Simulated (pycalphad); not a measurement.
CALPHAD calculation (pycalphad, COST 507 light-alloy database (1999)), 1 atm. No gas phase is included, though pure Zn would boil below 1210 K. The data set is of 1999 and partly superseded. Amounts are mole fractions of atoms.

Question: Give the equilibrium state of Cu-27.3Zn (at.%) at 1210 K.

Answer: 
```
T = 1210.00 K, P = 101325 Pa, N = 1 mol of atoms
G = -75393 J/mol, H = 20147 J/mol, S = 78.96 J/(mol K)  (SER reference)
chemical potentials (J/mol): Cu -65677, Zn -101266
phase             fraction      x(Cu)      x(Zn)
FCC_A1              0.8423     0.7350     0.2650
LIQUID              0.1577     0.6845     0.3155
```

FCC_A1 is fcc.
